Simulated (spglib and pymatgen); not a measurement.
**Rb$_{3}$CuO$_{2}$: a form to analyse**

Space group P2₁/c (No. 14); a = 6.728 Å, b = 9.673 Å, c = 9.409 Å, α = γ = 90.00°, β = 111.95°

```json
[
 {"atom": "Rb", "site": "4e", "symmetry": "1", "x": "0.2459", "y": "0.5343", "z": "0.0048"},
 {"atom": "Rb", "site": "4e", "symmetry": "1", "x": "0.2627", "y": "0.9757", "z": "0.1250"},
 {"atom": "Rb", "site": "4e", "symmetry": "1", "x": "0.2413", "y": "0.2911", "z": "0.3128"},
 {"atom": "Cu", "site": "4e", "symmetry": "1", "x": "0.7086", "y": "0.1791", "z": "0.1725"},
 {"atom": "O", "site": "4e", "symmetry": "1", "x": "0.4918", "y": "0.3011", "z": "0.1212"},
 {"atom": "O", "site": "4e", "symmetry": "1", "x": "0.0691", "y": "0.5613", "z": "0.2778"}
]
```

**Question.** List the strongest reflections for neutron radiation (λ = 1.5401 Å).

**Answer.** Simulated powder pattern, neutron, λ = 1.5401 Å (kinematic, ideal powder, no thermal factors, coherent scattering alone; the 30 strongest lines at most, above 1 %, up to 2θ = 90°):

```
2θ (°)  d (Å)  I/Imax (%)                hkl
------  -----  ----------  -----------------
23.24   3.823          44              (120)
27.24   3.270          48           (-1 2 2)
27.50   3.240          42        (022)+(121)
28.58   3.120          62              (200)
31.11   2.872          43           (-1 3 1)
31.19   2.864          54              (130)
32.09   2.786         100              (013)
33.87   2.644          98           (-2 2 2)
34.51   2.596          86              (122)
34.55   2.593          79        (131)+(032)
34.61   2.589          89           (-2 1 3)
38.23   2.351          83           (-1 0 4)
42.71   2.115          28     (-1 2 4)+(141)
44.28   2.043          40              (231)
44.72   2.024          44           (-3 2 2)
47.51   1.911          57     (-1 4 3)+(240)
49.83   1.828          50           (-3 3 1)
57.48   1.602          38           (-2 3 5)
58.00   1.588          29           (-4 2 2)
58.75   1.570          48           (-2 5 3)
59.16   1.560          44              (400)
60.22   1.535          46              (035)
67.37   1.388          35        (135)+(234)
67.79   1.381          35           (-3 4 5)
69.61   1.349          32              (170)
70.43   1.335          61           (-4 3 5)
71.13   1.324          47              (253)
82.85   1.164          32     (530)+(-3 6 5)
84.76   1.142          44  (-2 2 8)+(-4 3 7)
86.16   1.127          33     (-1 8 3)+(280)
```

Coordinates from mp-28568 of the Materials Project (computed, not measured). Analysis: spglib and pymatgen, 0.01 Å.
